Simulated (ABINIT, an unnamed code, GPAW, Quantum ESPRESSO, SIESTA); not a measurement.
# MgTe (F-43m, 2 atoms in the cell) computed with different codes at matched settings

Self-consistent single point.

```xyz
2
Lattice="0.0000 3.2100 3.2100 3.2100 0.0000 3.2100 3.2100 3.2100 0.0000" Properties=species:S:1:pos:R:3 pbc="T T T"
Mg     0.0000     0.0000     0.0000
Te     1.6050     1.6050     1.6050
```

Shared settings, as the unnamed code writes them: kpoints.mp_grid.grid = 1 1 1; scf.occupations.method = fermi_dirac; scf.occupations.width = 0.05 eV. Potentials and cutoffs stand in the table.

| code | model | pressure (GPa) | cutoff |
|---|---|---|---|
| SIESTA | GGA PBE, numerical atomic orbitals DZP, PseudoDojo PBE standard norm-conserving potentials (rewritten from UPF to PSML) | 21.89 | grid 300 Ry |
| ABINIT | PBE, norm-conserving pseudopotentials (PseudoDojo nc-sr-05 PBE standard) | 19.60 | 42 Ha |
| Quantum ESPRESSO | PBE, SSSP 1.1.2 precision (PBE) pseudopotentials | 19.66 | 50 Ry |
| GPAW | PBE, GPAW PAW datasets PBE (gpaw-data 1.0.1) | 19.67 | 800 eV |
| unnamed code | PBE, default PAW files | 19.46 | default |

On the unnamed code's run: spin-orbit coupling is off.

The spread over the programs that give each value: pressure within 2.43 GPa.

SIESTA uses small atom-centred bases, whose incompleteness enters pressures, forces and empty levels differently from a plane-wave cutoff. The unnamed code's pressure is given at a fixed set of plane waves, as the other plane-wave codes print theirs. In the pressure, SIESTA (by 2.26) lies more than 1 GPa from the median of the plane-wave programs.

On the base mesh (7 7 7) the same programs gave: the unnamed code pressure 1.52 GPa, gap on the mesh 2.512 eV; Quantum ESPRESSO pressure 1.50 GPa; ABINIT pressure 1.53 GPa; GPAW pressure 1.48 GPa; SIESTA pressure 2.45 GPa.

The values differ from the base mesh's, so the mesh still matters here: the table compares the programs at equal settings.

The starting cell has typed, rounded lattice constants, without a prior relaxation at this level.

Left out of this page: CP2K (unsound by tests on forces, stress, charge or solver warnings).

Keys are those of the unnamed code.
